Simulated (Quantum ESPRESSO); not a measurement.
How field gradients follow strain in Ba₂LuSbO₆ (Fm-3m)

```
Ba2LuO6Sb
1.0
    0.00000     4.21352     4.21352
    4.21352     0.00000     4.21352
    4.21352     4.21352     0.00000
Ba Lu Sb O
2 1 1 6
Direct
  0.75000   0.75000   0.75000
  0.25000   0.25000   0.25000
  0.50000   0.50000   0.50000
  0.00000   0.00000   0.00000
  0.76029   0.76029   0.23971
  0.23971   0.23971   0.76029
  0.23971   0.76029   0.76029
  0.76029   0.23971   0.23971
  0.76029   0.23971   0.76029
  0.23971   0.76029   0.23971
```
The cell comes from the Materials Project (a computed structure). It is Ba2LuSbO6 in Fm-3m; whether this form has been observed was not checked. Stability against distortions was not tested. Forces on the atoms reach 0.70 eV/Å at this level. The run has no spin polarisation.

Isotropic strain: all lattice vectors are scaled together, so the volume changes by about three times as much; fractional positions kept.

Method: field gradients by a PBE PAW density (pw.x of a modified build of Quantum ESPRESSO, JTH datasets) with the all-electron reconstruction of Petrilli and co-workers, 22.5 Ha, k-mesh 5×5×5 through Γ. Values are those of the named site's first atom. Cores are frozen. Against all-electron runs on small test molecules, this scheme's |Vzz| missed by −2 to +6 % on O. Ba, Lu, Sb had no test against all-electron runs. Spin–orbit coupling is left out, a limit on Ba, Lu, Sb.

| lattice scale factor | Vzz O (a.u.) |
|---|---|
| 0.98 | 0.699 |
| 1 | 0.790 |
| 1.02 | 0.877 |
